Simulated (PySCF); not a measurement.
Gas-phase reaction: 2 CH₂Cl₂ + 2 CH₃ → 4 CH₂Cl + H₂

Energies from PySCF (xtb for GFN2), thermal terms from the rigid-rotor harmonic-oscillator model, ideal gas at 1 bar. † marks an energy on the PBE0/def2-TZVP geometry and frequencies; other levels use their own. MP2 and CCSD(T) freeze the core. 6-31G* has spherical d functions here. Open shells (unrestricted): CH₃ (multiplicity 2), CH₂Cl (multiplicity 2); the rest are closed-shell singlets. GFN2 has no spin-polarisation term. B3LYP is the form with VWN-RPA correlation. CH₂Cl: computed as isolated molecules; such fragments, hydroxides, amides, oligomers or adducts are transient or little studied in the gas. MP2 isn't extrapolated to the basis-set limit; its ΔH°(298 K) is 376.8 kJ in def2-SVP and 381.5 kJ in def2-TZVPP. CCSD(T) isn't extrapolated to the basis-set limit; its ΔH°(298 K) is 352.8 kJ in def2-SVP and 352.4 kJ in def2-TZVPP. The harmonic model lacks anharmonicity and excited electronic states, which grow with temperature; levels with a mode under 35 cm⁻¹ are left out. Warning, point group unlike the PBE0 one: CH₂Cl (B3LYP/6-31G*).

```tsv
level	ΔE electronic, kJ	ΔH°(298 K), kJ	ΔS°(298 K), J/K	ΔG°(1000 K), kJ
B3LYP/6-31G*	370	334	222	102
BLYP/def2-TZVP†	338	303	187	106
CCSD(T)/def2-SVP†	388	353	187	156
GFN2-xTB	412	376	203	164
HF/def2-TZVP†	304	269	187	72
M06-2X/def2-TZVP†	390	355	187	158
MP2/def2-TZVPP†	416	382	187	184
PBE0/def2-QZVP†	364	329	187	132
PBE0/def2-TZVP	365	330	187	133
ωB97X-V/def2-TZVP†	379	345	187	147
```
ΔH° is lowest at HF/def2-TZVP† and highest at MP2/def2-TZVPP†. No reference value is set beside these.
